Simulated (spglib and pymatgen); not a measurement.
```yaml
crystal:
  lattice:
    - [0.00000, 4.21992, 4.21992]
    - [4.21992, 0.00000, 4.21992]
    - [4.21992, 4.21992, 0.00000]
  atoms:
    - { symbol: Na, position: [0.25000, 0.25000, 0.25000] }
    - { symbol: Ba, position: [0.75000, 0.75000, 0.75000] }
    - { symbol: Tb, position: [0.00000, 0.00000, 0.00000] }
    - { symbol: W, position: [0.50000, 0.50000, 0.50000] }
    - { symbol: O, position: [0.73198, 0.26802, 0.26802] }
    - { symbol: O, position: [0.73198, 0.73198, 0.26802] }
    - { symbol: O, position: [0.26802, 0.73198, 0.73198] }
    - { symbol: O, position: [0.26802, 0.26802, 0.73198] }
    - { symbol: O, position: [0.26802, 0.73198, 0.26802] }
    - { symbol: O, position: [0.73198, 0.26802, 0.73198] }
```

Problem. Compute the reciprocal basis b1, b2, b3 (a_i·b_j = 2π δ_ij).

Solution. rows in 1/Å:
```
-0.7445   0.7445   0.7445
 0.7445  -0.7445   0.7445
 0.7445   0.7445  -0.7445
```

Zone volume 1.650 Å⁻³.

Problem. Reduce the Γ-centred 8×8×8 Monkhorst–Pack mesh by symmetry and time reversal: how many points are left?

Solution. 29 of 512.

Problem. Give a standard band path and its points in this reciprocal basis.

Solution. This is not unique; one that fits is the path of Hinuma et al. (seekpath, lattice type cF2): Γ–X, X–U, K–Γ, Γ–L, L–W, W–X.

```tsv
point	k1	k2	k3
Γ	0.0000	0.0000	0.0000
X	0.5000	0.0000	0.5000
U	0.6250	0.2500	0.6250
K	0.3750	0.3750	0.7500
L	0.5000	0.5000	0.5000
W	0.5000	0.2500	0.7500
```

Structure: Materials Project mp-1517370, relaxed with DFT. Worked out with spglib and pymatgen to 0.01 Å.
